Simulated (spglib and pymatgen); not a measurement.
RbHo$_{2}$Cu$_{3}$S$_{5}$: one structure

Space group Cmcm (No. 63); a = 3.9431 Å, b = 13.9278 Å, c = 16.4959 Å, α = β = γ = 90.00°

```json
[
 {"atom": "Rb", "site": "4c", "symmetry": "m2m", "x": "0.0000", "y": "0.4344", "z": "0.2500"},
 {"atom": "Ho", "site": "8f", "symmetry": "m..", "x": "0.0000", "y": "0.6920", "z": "0.0927"},
 {"atom": "Cu", "site": "8f", "symmetry": "m..", "x": "0.0000", "y": "0.0841", "z": "0.5363"},
 {"atom": "Cu", "site": "4c", "symmetry": "m2m", "x": "0.0000", "y": "0.1551", "z": "0.2500"},
 {"atom": "S", "site": "8f", "symmetry": "m..", "x": "0.0000", "y": "0.3323", "z": "0.0695"},
 {"atom": "S", "site": "4c", "symmetry": "m2m", "x": "0.0000", "y": "0.7378", "z": "0.2500"},
 {"atom": "S", "site": "8f", "symmetry": "m..", "x": "0.0000", "y": "0.0614", "z": "0.1131"}
]
```

List the spots of the zero-order Laue zone for the beam along [001].

one of each Friedel pair, out to 0.58 1/Å (kinematic intensities, thin crystal, no double diffraction; above 0.5 % of the strongest):

| hkl | g (1/Å) | d (Å) | I (%) |
|---|---|---|---|
| 020 | 0.144 | 6.964 | 11 |
| 040 | 0.287 | 3.482 | 2.3 |
| 130 | 0.333 | 3.005 | 29 |
| 1 -3 0 | 0.333 | 3.005 | 29 |
| 150 | 0.440 | 2.275 | 36 |
| 1 -5 0 | 0.440 | 2.275 | 36 |
| 200 | 0.507 | 1.972 | 100 |
| 220 | 0.527 | 1.897 | 2.2 |
| 2 -2 0 | 0.527 | 1.897 | 2.2 |
| 080 | 0.574 | 1.741 | 32 |
| 240 | 0.583 | 1.716 | 1.0 |
| 2 -4 0 | 0.583 | 1.716 | 1.0 |

Coordinates from mp-17929 of the Materials Project (computed, not measured). Analysis: spglib and pymatgen, 0.01 Å.
